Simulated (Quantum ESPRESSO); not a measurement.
# Collinear magnetic orders of YbIr with Quantum ESPRESSO, part 2 of 2

Aim: find out which collinear order of YbIr costs least.

Quantum ESPRESSO 7.5; PBE with U = 4.8 eV on Yb f (atomic projectors); plane waves with SSSP 1.3 efficiency PBE potentials, no spin-orbit coupling.

So far: Set-up; Start 1: ferro +.

## (3) Run 2, typed as antiferro q=(0,0,1/2) +−

This order needs a doubled cell of 4 atoms. The wavevector q is in fractions of the reciprocal vectors of the crystal's primitive cell, as the cells of these inputs are built from it; moments change sign between cells as cos(2π q·R).

Contents of pw.in:

```
&CONTROL
  calculation = 'scf'
  prefix = 'pwscf'
  outdir = './tmp'
  pseudo_dir = './pseudo'
  disk_io = 'nowf'
/
&SYSTEM
  ibrav = 0
  nat = 4
  ntyp = 3
  ecutwfc = 50
  ecutrho = 400
  nbnd = 49
  occupations = 'smearing'
  smearing = 'fd'
  degauss = 0.00734986
  nspin = 2
  starting_magnetization(1) = 0.0417
  starting_magnetization(2) = -0.0417
  starting_magnetization(3) = 0
/
&ELECTRONS
  conv_thr = 8d-09
  electron_maxstep = 150
  mixing_beta = 0.3
/
ATOMIC_SPECIES
Yb1   173.0540 Yb.paw.z_24.atompaw.wentzcovitch.v1.2.upf
Yb2   173.0540 Yb.paw.z_24.atompaw.wentzcovitch.v1.2.upf
Ir    192.2170 Ir_pbe_v1.2.uspp.F.UPF
CELL_PARAMETERS angstrom
   3.3460000000    0.0000000000    0.0000000000
   0.0000000000    3.3460000000    0.0000000000
   0.0000000000    0.0000000000    6.6920000000
ATOMIC_POSITIONS crystal
Yb1     0.0000000000    0.0000000000    0.0000000000
Yb2     0.0000000000    0.0000000000    0.5000000000
Ir      0.5000000000    0.5000000000    0.2500000000
Ir      0.5000000000    0.5000000000    0.7500000000
K_POINTS automatic
8 8 4 0 0 0
HUBBARD {atomic}
U Yb1-4f 4.8000
U Yb2-4f 4.8000
```

The run is started by

```bash
$ OMP_NUM_THREADS=1 mpirun -n 2 pw.x -nk 2 -in pw.in > pw.out
```

What it wrote:

```text
[banner, memory and clock lines left out]
Program PWSCF v.7.5 starts

     file Yb.paw.z_24.atompaw.wentzcovitch.v1.2.upf: wavefunction(s)  6S 0P 5D 0D 4F 0F renormalized
     file Yb.paw.z_24.atompaw.wentzcovitch.v1.2.upf: wavefunction(s)  6S 0P 5D 0D 4F 0F renormalized
     Message from routine setup:
     using ibrav=0 with symmetry is DISCOURAGED, use correct ibrav instead

     bravais-lattice index     =            0
     lattice parameter (alat)  =       6.3230  a.u.
     unit-cell volume          =     505.5969 (a.u.)^3
     number of atoms/cell      =            4
     number of atomic types    =            3
     number of electrons       =        78.00
     number of Kohn-Sham states=           49
     kinetic-energy cutoff     =      50.0000  Ry
     charge density cutoff     =     400.0000  Ry
     scf convergence threshold =      8.0E-09
     mixing beta               =       0.3000
     number of iterations used =            8  plain     mixing
     Exchange-correlation= SLA  PW   PBE  PBE
                           (   1   4   3   4   0   0   0)
     Hubbard projectors: atomic
     Hubbard parameters of DFT+U (Dudarev formulation) in eV:
     U(Yb1-4f) =  4.8000
     U(Yb2-4f) =  4.8000

     Internal variables: lda_plus_u =T, lda_plus_u_kind = 0

     Internal variables: orbital_resolved =F, hub_pot_fix =F, apply_U = F

     celldm(1)=   6.323024  celldm(2)=   0.000000  celldm(3)=   0.000000
     celldm(4)=   0.000000  celldm(5)=   0.000000  celldm(6)=   0.000000

     crystal axes: (cart. coord. in units of alat)
               a(1) = (   1.000000   0.000000   0.000000 )
               a(2) = (   0.000000   1.000000   0.000000 )
               a(3) = (   0.000000   0.000000   2.000000 )

     reciprocal axes: (cart. coord. in units 2 pi/alat)
               b(1) = (  1.000000  0.000000  0.000000 )
               b(2) = (  0.000000  1.000000  0.000000 )
               b(3) = (  0.000000  0.000000  0.500000 )

     PseudoPot. # 1 for Yb read from file:
     Yb.paw.z_24.atompaw.wentzcovitch.v1.2.upf
     Pseudo is Projector augmented-wave + core cor, Zval = 24.0

     PseudoPot. # 2 for Yb read from file:
     Yb.paw.z_24.atompaw.wentzcovitch.v1.2.upf
     Pseudo is Projector augmented-wave + core cor, Zval = 24.0

     PseudoPot. # 3 for Ir read from file:
     Ir_pbe_v1.2.uspp.F.UPF
     Pseudo is Ultrasoft + core correction, Zval = 15.0

     atomic species   valence    mass     pseudopotential
     Yb1              24.00   173.05400     Yb( 1.00)
     Yb2              24.00   173.05400     Yb( 1.00)
     Ir               15.00   192.21700     Ir( 1.00)

     Starting magnetic structure
     atomic species   magnetization
     Yb1             0.042
     Yb2            -0.042
     Ir              0.000

     16 Sym. Ops., with inversion, found

   Cartesian axes

     site n.     atom                  positions (alat units)
         1        Yb1    tau(   1) = (   0.0000000   0.0000000   0.0000000  )
         2        Yb2    tau(   2) = (   0.0000000   0.0000000   1.0000000  )
         3        Ir     tau(   3) = (   0.5000000   0.5000000   0.5000000  )
         4        Ir     tau(   4) = (   0.5000000   0.5000000   1.5000000  )

     number of k points=    45  Fermi-Dirac smearing, width (Ry)=  0.0073
                       cart. coord. in units 2pi/alat
        k(    1) = (   0.0000000   0.0000000   0.0000000), wk =   0.0039062
        k(    2) = (   0.0000000   0.0000000   0.1250000), wk =   0.0078125
        k(    3) = (   0.0000000   0.0000000  -0.2500000), wk =   0.0039062
        k(    4) = (   0.0000000   0.1250000   0.0000000), wk =   0.0156250
        k(    5) = (   0.0000000   0.1250000   0.1250000), wk =   0.0312500
        [... 40 further k-points ...]

     Dense  grid:    68345 G-vectors     FFT dimensions: (  45,  45,  81)

     Smooth grid:    24193 G-vectors     FFT dimensions: (  30,  30,  60)

     Generating pointlists ...
     new r_m :   0.3572 (alat units)  2.2588 (a.u.) for type    1
     new r_m :   0.3572 (alat units)  2.2588 (a.u.) for type    2
     new r_m :   0.3572 (alat units)  2.2588 (a.u.) for type    3

     Initial potential from superposition of free atoms

     starting charge      76.9919, renormalised to      78.0000

     negative rho (up, down):  3.680E-01 3.680E-01

     STARTING HUBBARD OCCUPATIONS:

     =================== HUBBARD OCCUPATIONS ===================
     ------------------------ ATOM    1 ------------------------
     Tr[ns(  1)] (up, down, total) =   7.00000  6.00000 13.00000
     Atomic magnetic moment for atom   1 =   1.00000
     [... lines left out ...]
     ------------------------ ATOM    2 ------------------------
     Tr[ns(  2)] (up, down, total) =   6.00000  7.00000 13.00000
     Atomic magnetic moment for atom   2 =  -1.00000
     [... lines left out ...]
     Number of occupied Hubbard levels =   26.0000

     Atomic wfc used for Hubbard projectors are NOT orthogonalized

     Starting wfcs are   88 randomized atomic wfcs
     Checking if some PAW data can be deallocated...

     Self-consistent Calculation

     iteration #  1     ecut=    50.00 Ry     beta= 0.30
     Davidson diagonalization with overlap
     ethr =  1.00E-02,  avg # of iterations =  2.0

     =================== HUBBARD OCCUPATIONS ===================
     ------------------------ ATOM    1 ------------------------
     Tr[ns(  1)] (up, down, total) =   6.98724  6.96683 13.95407
     Atomic magnetic moment for atom   1 =   0.02041
     [... lines left out ...]
     ------------------------ ATOM    2 ------------------------
     Tr[ns(  2)] (up, down, total) =   6.95249  6.98313 13.93562
     Atomic magnetic moment for atom   2 =  -0.03064
     [... lines left out ...]
     Number of occupied Hubbard levels =   27.8897

     negative rho (up, down):  3.355E-01 3.356E-01

     total energy              =   -2384.70294050 Ry
     estimated scf accuracy    <       3.44925326 Ry

     total magnetization       =    -0.02 Bohr mag/cell
     absolute magnetization    =     0.21 Bohr mag/cell

     iteration #  2     ecut=    50.00 Ry     beta= 0.30
     Davidson diagonalization with overlap
     ethr =  4.42E-03,  avg # of iterations =  2.1

     negative rho (up, down):  3.385E-01 3.385E-01

     total energy              =   -2383.27953513 Ry
     estimated scf accuracy    <      18.52012489 Ry

     total magnetization       =     2.05 Bohr mag/cell
     absolute magnetization    =     4.73 Bohr mag/cell

     [... further iterations left out ...]

     iteration # 50     ecut=    50.00 Ry     beta= 0.30
     Davidson diagonalization with overlap
     ethr =  8.39E-11,  avg # of iterations =  2.7

     negative rho (up, down):  3.272E-01 3.271E-01

     total energy              =   -2385.77863817 Ry
     estimated scf accuracy    <       0.00000008 Ry

     total magnetization       =     0.00 Bohr mag/cell
     absolute magnetization    =     0.00 Bohr mag/cell

     iteration # 51     ecut=    50.00 Ry     beta= 0.30
     Davidson diagonalization with overlap
     ethr =  8.39E-11,  avg # of iterations =  1.1

     negative rho (up, down):  3.272E-01 3.272E-01

     Magnetic moment per site  (integrated on atomic sphere of radius R)
     atom   1 (R=0.357)  charge= 22.0448  magn=  0.0000
     atom   2 (R=0.357)  charge= 22.0452  magn=  0.0001
     atom   3 (R=0.357)  charge= 13.3841  magn=  0.0001
     atom   4 (R=0.357)  charge= 13.3841  magn=  0.0001

     End of self-consistent calculation

     =================== HUBBARD OCCUPATIONS ===================
     ------------------------ ATOM    1 ------------------------
     Tr[ns(  1)] (up, down, total) =   6.83993  6.83989 13.67982
     Atomic magnetic moment for atom   1 =   0.00004
     [... lines left out ...]
     ------------------------ ATOM    2 ------------------------
     Tr[ns(  2)] (up, down, total) =   6.83997  6.83989 13.67986
     Atomic magnetic moment for atom   2 =   0.00008
     [... lines left out ...]
     Number of occupied Hubbard levels =   27.3597

     [... lines left out ...]
     the Fermi energy is    19.3528 ev

!    total energy              =   -2385.77863818 Ry
     estimated scf accuracy    <          7.2E-09 Ry
     smearing contrib. (-TS)   =      -0.01307627 Ry
     internal energy E=F+TS    =   -2385.76556191 Ry

     The total energy is F=E-TS. E is the sum of the following terms:
     one-electron contribution =    -663.86419426 Ry
     hartree contribution      =     330.31643564 Ry
     xc contribution           =    -177.89390438 Ry
     ewald contribution        =    -901.48933609 Ry
     Hubbard energy            =       0.10751174 Ry
     one-center paw contrib.   =    -972.94207455 Ry

     total magnetization       =     0.00 Bohr mag/cell
     absolute magnetization    =     0.00 Bohr mag/cell

     convergence has been achieved in  51 iterations
```

Run time: 10 min. Hardware: 2 MPI ranks of Arm Neoverse V2, shared host; peak memory 1.1 GiB; 21 min of CPU time.

Spin moment in the atom's sphere by atom:

```tsv
atom	spin moment in the atom's sphere (μB)
Yb1	0.0000
Yb2	0.0001
Ir3	0.0001
Ir4	0.0001
```

Read from the output:

```
smearing term TS       : 0.1779 eV
magnetization          : 0 μB
absolute magnetization : 0 μB
final state            : non-magnetic
```

Valence density in the ac plane at fractional y = 0.000, with atoms of Yb within 0.2 Å of it. It is the smooth field of the valence electrons, not physical close to the nuclei.

Ten even steps from '0' (0 e/Å³) to '9' (25 e/Å³), each cell a mean:
```
96300000000258
53100000000124
10000000000001
00000000000000
00000000000000
00000000000000
00000000000000
00000000000000
00000000000000
21000000000012
64200000000136
97300000000269
96300000000258
53100000000124
10000000000001
00000000000000
00000000000000
00000000000000
00000000000000
00000000000000
00000000000000
21000000000012
64200000000136
97300000000269
```
Columns run along a (3.3 Å), rows up along c (6.7 Å). Atoms in or near the plane, at fractional coordinates: Yb at (0.00, 0.00), Yb at (0.00, 0.50).

## (4) Run 3 (antiferro q=(1/2,1/2,1/2) +−)

The cell is doubled to 4 atoms to hold this order.

pw.in: that of step 3 with these lines changed.

```diff
@@ -32,12 +32,12 @@
 CELL_PARAMETERS angstrom
-   3.3460000000    0.0000000000    0.0000000000
-   0.0000000000    3.3460000000    0.0000000000
-   0.0000000000    0.0000000000    6.6920000000
+   6.6920000000    0.0000000000    0.0000000000
+   3.3460000000    3.3460000000    0.0000000000
+   3.3460000000    0.0000000000    3.3460000000
 ATOMIC_POSITIONS crystal
 Yb1     0.0000000000    0.0000000000    0.0000000000
-Yb2     0.0000000000    0.0000000000    0.5000000000
-Ir      0.5000000000    0.5000000000    0.2500000000
-Ir      0.5000000000    0.5000000000    0.7500000000
+Yb2     0.5000000000    0.0000000000    0.0000000000
+Ir      0.7500000000    0.5000000000    0.5000000000
+Ir      0.2500000000    0.5000000000    0.5000000000
 K_POINTS automatic
-8 8 4 0 0 0
+4 8 8 0 0 0
 HUBBARD {atomic}
```

What it wrote:

```text
     [... lines left out ...]
Program PWSCF v.7.5 starts
     [... lines left out ...]
     number of atoms/cell      =            4
     [... lines left out ...]
     number of electrons       =        78.00
     number of Kohn-Sham states=           49
     kinetic-energy cutoff     =      50.0000  Ry
     charge density cutoff     =     400.0000  Ry
     scf convergence threshold =      8.0E-09
     [... lines left out ...]
     48 Sym. Ops., with inversion, found
     [... lines left out ...]
     number of k points=    19  Fermi-Dirac smearing, width (Ry)=  0.0073
     [... lines left out ...]
     iteration # 57     ecut=    50.00 Ry     beta= 0.30
     [... lines left out ...]
     Magnetic moment per site  (integrated on atomic sphere of radius R)
     atom   1 (R=0.179)  charge= 22.0451  magn=  0.0000
     atom   2 (R=0.179)  charge= 22.0452  magn=  0.0000
     atom   3 (R=0.179)  charge= 13.3840  magn=  0.0000
     atom   4 (R=0.179)  charge= 13.3840  magn=  0.0000
     [... lines left out ...]
     Tr[ns(  1)] (up, down, total) =   6.83994  6.83992 13.67986
     [... lines left out ...]
     Tr[ns(  2)] (up, down, total) =   6.83996  6.83993 13.67989
     [... lines left out ...]
     the Fermi energy is    19.3527 ev
!    total energy              =   -2385.77863823 Ry
     estimated scf accuracy    <          5.9E-10 Ry
     smearing contrib. (-TS)   =      -0.01307565 Ry
     [... lines left out ...]
     total magnetization       =     0.00 Bohr mag/cell
     absolute magnetization    =     0.00 Bohr mag/cell
     convergence has been achieved in  57 iterations
```

It took 9.7 min on 2 MPI ranks; peak memory 0.94 GiB; 19 min of CPU time.

The spin moment in the atom's sphere vanishes on all atoms.

Numbers from this step:

- smearing term TS: 0.1779 eV
- magnetization: 0 μB
- absolute magnetization: 0 μB
- final state: non-magnetic

## (5) Run 4 (antiferro q=(0,1/2,1/2) +−)

This order needs a doubled cell of 4 atoms.

pw.in: that of step 4 with these lines changed.

```diff
@@ -32,12 +32,12 @@
 CELL_PARAMETERS angstrom
-   6.6920000000    0.0000000000    0.0000000000
-   3.3460000000    3.3460000000    0.0000000000
-   3.3460000000    0.0000000000    3.3460000000
+   3.3460000000    0.0000000000    0.0000000000
+   0.0000000000    6.6920000000    0.0000000000
+   0.0000000000    3.3460000000    3.3460000000
 ATOMIC_POSITIONS crystal
 Yb1     0.0000000000    0.0000000000    0.0000000000
-Yb2     0.5000000000    0.0000000000    0.0000000000
-Ir      0.7500000000    0.5000000000    0.5000000000
-Ir      0.2500000000    0.5000000000    0.5000000000
+Yb2     0.0000000000    0.5000000000    0.0000000000
+Ir      0.5000000000    0.0000000000    0.5000000000
+Ir      0.5000000000    0.5000000000    0.5000000000
 K_POINTS automatic
-4 8 8 0 0 0
+8 4 8 0 0 0
 HUBBARD {atomic}
```

What it wrote:

```text
     [... lines left out ...]
Program PWSCF v.7.5 starts
     [... lines left out ...]
     number of atoms/cell      =            4
     [... lines left out ...]
     number of electrons       =        78.00
     number of Kohn-Sham states=           49
     kinetic-energy cutoff     =      50.0000  Ry
     charge density cutoff     =     400.0000  Ry
     scf convergence threshold =      8.0E-09
     [... lines left out ...]
     16 Sym. Ops., with inversion, found
     [... lines left out ...]
     number of k points=    45  Fermi-Dirac smearing, width (Ry)=  0.0073
     [... lines left out ...]
     iteration #127     ecut=    50.00 Ry     beta= 0.30
     [... lines left out ...]
[key lines of the parts left out:]
total energy              =   -2385.77738387 Ry
total magnetization       =    -0.31 Bohr mag/cell
```

It took 31 min on 2 MPI ranks; peak memory 1.1 GiB.

Residual by cycle:

cycle, log10 residual and a bar from the least value:
```
        1        1.7 ##############################
       12        0.0 ###################
       24       -1.5 ########
       35       -0.6 ###############
       46       -1.8 #######
       58       -0.9 #############
       69       -1.2 ##########
       81       -1.9 ######
       92       -2.4 ##
      103       -2.3 ###
      115       -2.5 ##
      126       -2.8
```

The run was cut off at its time limit.

After 126 cycles the residual stands at 0.0016.

## (6) The states side by side

An order is kept where moments of 0.15 μB or more survive with the typed signs; meshes match where a doubled cell samples the same k points as the first cell.

Orders:

```tsv
start	final state	typed order kept	energy over the lowest (meV a seeded atom)	largest site moment (μB)	net moment (μB a cell of the first run)	mesh matched	CPU time (s)
ferro +	non-magnetic	no	5.09e-4	0	0	yes	369.5
antiferro q=(0,0,1/2) +-	non-magnetic	no	0	0	0	yes	1246
antiferro q=(1/2,1/2,1/2) +-	non-magnetic	no	0	0	0	yes	1165
```

## (7) Occupations of the corrected shells in the lowest state

Occupations of the Hubbard shells:

```tsv
block	type	shell	spin	electrons	occupation numbers
1	Yb1	4f	up	6.84	0.918 0.986 0.986 0.986 0.988 0.988 0.988
1	Yb1	4f	down	6.84	0.918 0.986 0.986 0.986 0.988 0.988 0.988
2	Yb2	4f	up	6.84	0.918 0.986 0.986 0.986 0.988 0.988 0.988
2	Yb2	4f	down	6.84	0.918 0.986 0.986 0.986 0.988 0.988 0.988
```

## (8) Results

```json
{
 "lowest state found": "non-magnetic (from ferro +, antiferro q=(0,0,1/2) +- and antiferro q=(1/2,1/2,1/2) +-)",
 "largest site moment": "0 μB"
}
```

The lowest state carries no moment, and no start kept one. Only these 3 starts were compared; other wavevectors, canted and longer-period orders were not. 1 further start did not converge. Energies are free energies at an electronic temperature of 1160 K, which lowers moments and differences where the moments are itinerant.

[Logs and program files are shortened in this print: banners, set-up blocks, solver, clock and traceback lines can be left out without a mark of their own.]

[Logs are printed without paths, hosts, clocks, repeated set-up lines and the standing remarks that a program may print on its own settings, such as how far it seeks lower states.]

[Hosts, paths, dates, database ids (printed as entryN), source tags and the programs' standing remarks are cut or masked in the printed files.]

[Where a cell is said to come from a database of computed structures, the database is the Materials Project.]
